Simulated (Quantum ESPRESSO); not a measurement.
# A self-consistent single point of FeAl (Pm-3m, 2 atoms in the cell) with Quantum ESPRESSO

Method of the run: revPBE, PseudoDojo standard norm-conserving (PBE) pseudopotentials (plane waves; Quantum ESPRESSO).

The input file:

```fortran
&CONTROL
   calculation = 'scf'
   outdir = './out'
   pseudo_dir = './'
   verbosity = 'high'
   tprnfor = .true.
   tstress = .true.
/
&SYSTEM
   ibrav = 0
   nat = 2
   ntyp = 2
   ecutwfc = 90
   occupations = 'smearing'
   smearing = 'cold'
   degauss = 0.0073499
   input_dft = 'revpbe'
/
&ELECTRONS
   conv_thr = 1.0d-10
   mixing_beta = 0.5
/
ATOMIC_SPECIES
Al    26.9815  Al.upf
Fe    55.8450  Fe.upf
ATOMIC_POSITIONS {crystal}
Al    0.5000000000    0.5000000000    0.5000000000
Fe    0.0000000000    0.0000000000    0.0000000000
K_POINTS {automatic}
15 15 15  0 0 0
CELL_PARAMETERS {angstrom}
   2.8765350000     0.0000000000     0.0000000000
   0.0000000000     2.8765350000     0.0000000000
   0.0000000000     0.0000000000     2.8765350000
```

Log, with long lists cut:

```
     Message from routine setup:
     using ibrav=0 with symmetry is DISCOURAGED, use correct ibrav instead
     G-vector sticks info
     --------------------
     sticks:   dense  smooth     PW     G-vecs:    dense   smooth      PW
     Sum         853     853    253                18613    18613    3071

     bravais-lattice index     =            0
     lattice parameter (alat)  =       5.4359  a.u.
     unit-cell volume          =     160.6222 (a.u.)^3
     number of atoms/cell      =            2
     number of atomic types    =            2
     number of electrons       =        19.00
     number of Kohn-Sham states=           14
     kinetic-energy cutoff     =      90.0000  Ry
     charge density cutoff     =     360.0000  Ry
     scf convergence threshold =      1.0E-10
     mixing beta               =       0.5000
     number of iterations used =            8  plain     mixing
     Exchange-correlation= REVPBE
                           (   1   4   4   4   0   0   0)

     crystal axes: (cart. coord. in units of alat)
               a(1) = (   1.000000   0.000000   0.000000 )
               a(2) = (   0.000000   1.000000   0.000000 )
               a(3) = (   0.000000   0.000000   1.000000 )

     reciprocal axes: (cart. coord. in units 2 pi/alat)
               b(1) = (  1.000000  0.000000  0.000000 )
               b(2) = (  0.000000  1.000000  0.000000 )
               b(3) = (  0.000000  0.000000  1.000000 )

     ./Al.upf
     Pseudo is Norm-conserving + core correction, Zval =  3.0
     Using radial grid of 1876 points,  6 beta functions with:

     ./Fe.upf
     Pseudo is Norm-conserving + core correction, Zval = 16.0
     Using radial grid of 1426 points,  6 beta functions with:

     atomic species   valence    mass     pseudopotential
     Al                3.00    26.98150     Al( 1.00)
     Fe               16.00    55.84500     Fe( 1.00)

     48 Sym. Ops., with inversion, found

   Cartesian axes

     site n.     atom                  positions (alat units)
         1        Al     tau(   1) = (   0.5000000   0.5000000   0.5000000  )
         2        Fe     tau(   2) = (   0.0000000   0.0000000   0.0000000  )

   Crystallographic axes

     site n.     atom                  positions (cryst. coord.)
         1        Al     tau(   1) = (  0.5000000  0.5000000  0.5000000  )
         2        Fe     tau(   2) = (  0.0000000  0.0000000  0.0000000  )

     number of k points=   120  Marzari-Vanderbilt smearing, width (Ry)=  0.0073
                       cart. coord. in units 2pi/alat
        k(    1) = (   0.0000000   0.0000000   0.0000000), wk =   0.0005926
        k(    2) = (   0.0000000   0.0000000   0.0666667), wk =   0.0035556
        k(    3) = (   0.0000000   0.0000000   0.1333333), wk =   0.0035556
   [... 117 lines left out ...]

     Dense  grid:    18613 G-vectors     FFT dimensions: (  36,  36,  36)

     Initial potential from superposition of free atoms

     starting charge      18.9972, renormalised to      19.0000

     Self-consistent Calculation

     iteration #  1     ecut=    90.00 Ry     beta= 0.50
     Davidson diagonalization with overlap

---- Real-time Memory Report at c_bands before calling an iterative solver
           107 MiB given to the printing process from OS
            78 MiB allocation reported by mallinfo(arena+hblkhd)
------------------
     ethr =  1.00E-02,  avg # of iterations =  4.3

     Threshold (ethr) on eigenvalues was too large:
     Diagonalizing with lowered threshold

     Davidson diagonalization with overlap

---- Real-time Memory Report at c_bands before calling an iterative solver
           109 MiB given to the printing process from OS
            80 MiB allocation reported by mallinfo(arena+hblkhd)
------------------
     ethr =  4.13E-04,  avg # of iterations =  2.0

     total energy              =    -255.37413065 Ry
     estimated scf accuracy    <       0.07425813 Ry

     iteration #  2     ecut=    90.00 Ry     beta= 0.50
     Davidson diagonalization with overlap

---- Real-time Memory Report at c_bands before calling an iterative solver
           113 MiB given to the printing process from OS
            85 MiB allocation reported by mallinfo(arena+hblkhd)
------------------
     ethr =  3.91E-04,  avg # of iterations =  2.4

     total energy              =    -255.37150928 Ry
     estimated scf accuracy    <       0.23157200 Ry

     iteration #  3     ecut=    90.00 Ry     beta= 0.50
     Davidson diagonalization with overlap

---- Real-time Memory Report at c_bands before calling an iterative solver
           113 MiB given to the printing process from OS
            86 MiB allocation reported by mallinfo(arena+hblkhd)
------------------
     ethr =  3.91E-04,  avg # of iterations =  2.3

     total energy              =    -255.40028570 Ry
     estimated scf accuracy    <       0.00317765 Ry

   [... 6 blocks of this kind left out ...]

     iteration # 10     ecut=    90.00 Ry     beta= 0.50
     Davidson diagonalization with overlap

---- Real-time Memory Report at c_bands before calling an iterative solver
           119 MiB given to the printing process from OS
            90 MiB allocation reported by mallinfo(arena+hblkhd)
------------------
     ethr =  1.06E-10,  avg # of iterations =  2.0

     total energy              =    -255.40073634 Ry
     estimated scf accuracy    <          2.8E-10 Ry

     iteration # 11     ecut=    90.00 Ry     beta= 0.50
     Davidson diagonalization with overlap

---- Real-time Memory Report at c_bands before calling an iterative solver
           119 MiB given to the printing process from OS
            90 MiB allocation reported by mallinfo(arena+hblkhd)
------------------
     ethr =  1.50E-12,  avg # of iterations =  2.0

     End of self-consistent calculation

          k = 0.0000 0.0000 0.0000 (  2325 PWs)   bands (ev):

   -72.2709 -38.3262 -38.3262 -38.3262   3.6433  11.7465  11.7465  14.1243
    14.1243  14.1243  20.3807  20.3807  20.3807  23.3727

     occupation numbers
     1.0000   1.0000   1.0000   1.0000   1.0000   1.0000   1.0000   0.0016
     0.0016   0.0016   0.0000   0.0000   0.0000   0.0000

          k = 0.0000 0.0000 0.0667 (  2321 PWs)   bands (ev):

   -72.2707 -38.3288 -38.3259 -38.3259   3.7266  11.7359  11.7723  14.0704
    14.0704  14.1297  19.6472  20.5047  20.5047  23.3483

     occupation numbers
     1.0000   1.0000   1.0000   1.0000   1.0000   1.0000   1.0000   0.0164
     0.0164   0.0012   0.0000   0.0000   0.0000   0.0000

   [... 118 blocks of this kind left out ...]

     the Fermi energy is    13.9544 ev

!    total energy              =    -255.40073634 Ry
     estimated scf accuracy    <          1.3E-11 Ry
     smearing contrib. (-TS)   =       0.00004169 Ry
     internal energy E=F+TS    =    -255.40077803 Ry

     The total energy is F=E-TS. E is the sum of the following terms:
     one-electron contribution =    -149.87014193 Ry
     hartree contribution      =      84.83585418 Ry
     xc contribution           =     -37.88478982 Ry
     ewald contribution        =    -152.48170045 Ry

     convergence has been achieved in  11 iterations

     Forces acting on atoms (cartesian axes, Ry/au):

     atom    1 type  1   force =     0.00000000    0.00000000    0.00000000
     atom    2 type  2   force =     0.00000000    0.00000000    0.00000000

     Total force =     0.000000     Total SCF correction =     0.000000

          total   stress  (Ry/bohr**3)                   (kbar)     P=        1.19
   0.00000806   0.00000000   0.00000000            1.19        0.00        0.00
   0.00000000   0.00000806   0.00000000            0.00        1.19        0.00
   0.00000000   0.00000000   0.00000806            0.00        0.00        1.19

   JOB DONE.
```

The run converged in 11 iterations.

The starting cell has typed, rounded lattice constants, without a prior relaxation at this level. Its lattice was rescaled by a random factor within 2.5 % of one. Spin polarisation is off.

Cost on one core of a shared machine: roughly 60 s.
